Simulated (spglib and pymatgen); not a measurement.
```
CELL_PARAMETERS angstrom
      3.87740     0.00000     0.00000
      0.00000    12.20111     0.00000
      0.00000     0.00000    11.21426
ATOMIC_POSITIONS crystal
  Sb 0.50000 0.71478 0.17430
  Sb 0.00000 0.28522 0.67430
  Sb 0.00000 0.60442 0.46633
  Sb 0.50000 0.39558 0.96633
  Sb 0.00000 0.78068 0.83064
  Sb 0.50000 0.21932 0.33064
  Sb 0.50000 0.88512 0.53231
  Sb 0.00000 0.11488 0.03231
  S  0.00000 0.62789 0.05583
  S  0.50000 0.37211 0.55583
  S  0.50000 0.54747 0.30983
  S  0.00000 0.45253 0.80983
  S  0.00000 0.78958 0.37267
  S  0.50000 0.21042 0.87267
  S  0.50000 0.87399 0.94083
  S  0.00000 0.12601 0.44083
  S  0.00000 0.94325 0.68535
  S  0.50000 0.05675 0.18535
  S  0.50000 0.69928 0.62294
  S  0.00000 0.30072 0.12294
```

Problem. Give the reciprocal lattice vectors (with 2π) and the volume of the Brillouin zone.

Solution. rows in 1/Å:
```
1.6205  0.0000  0.0000
0.0000  0.5150  0.0000
0.0000  0.0000  0.5603
```

Zone volume 0.4676 Å⁻³.

Problem. How many irreducible k-points remain of a Γ-centred 6×2×2 mesh, with time reversal?

Solution. 16 of 24.

Structure: Materials Project mp-1189633, relaxed with DFT. Analysis: spglib and pymatgen, 0.01 Å.
